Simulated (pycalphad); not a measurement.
**Effect of Ti content in Ta-Ti**

Source of the numbers: pycalphad with the COST 507 light-alloy database (1999); pressure 1 atm. These are 1990s assessments: newer ones move some temperatures and phases. Amounts are mole fractions of atoms. Diffusion is slow at the low end, where real alloys seldom reach equilibrium.

```json
[
 {"alloy": "Ta-7.266Ti (wt.%)", "liquidus (K)": "2925", "first solid": "bcc", "solidus (K)": "2693", "phases at 950 K": "bcc 1.00"},
 {"alloy": "Ta-18.21Ti (wt.%)", "liquidus (K)": "2584", "first solid": "bcc", "solidus (K)": "2378", "phases at 950 K": "bcc 1.00"},
 {"alloy": "Ta-36.57Ti (wt.%)", "liquidus (K)": "2300", "first solid": "bcc", "solidus (K)": "2175", "phases at 950 K": "bcc 1.00"},
 {"alloy": "Ta-73.76Ti (wt.%)", "liquidus (K)": "2046", "first solid": "bcc", "solidus (K)": "2008", "phases at 950 K": "hcp 0.70, bcc 0.30"}
]
```
